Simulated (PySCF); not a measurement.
Computed shifts of a molecule C2H4F2Si, B3LYP/pcSseg-1 run with PySCF, GIAO, gas phase, atoms alike by connectivity averaged where their shifts nearly agree, in ppm (number of nuclei): ¹⁹F: -88.7 (1), -236.6 (1). ¹³C: 174.2 (1), 110.0 (1). ²⁹Si: -8.7 (1). ¹H: 7.26 (1), 5.75 (2), 5.20 (1). References: ¹⁹F against CFCl3 (σ = 161.7 ppm); ¹³C against TMS (σ = 181.3 ppm); ²⁹Si against TMS (σ = 338.7 ppm); ¹H against TMS (σ = 31.68 ppm), references at their B3LYP-D3(BJ)/def2-TZVP geometries, non-relativistic. Geometry: TPSSh-D3(BJ)/def2-SVP. Other conformers were not sampled.

Problem. Identify the compound among the candidates.
A. FC(F)=C[SiH3]
B. C=C[SiH](F)F
C. F/C=C\[SiH2]F
D. C=C(F)[SiH2]F

Solution. C, F/C=C\[SiH2]F
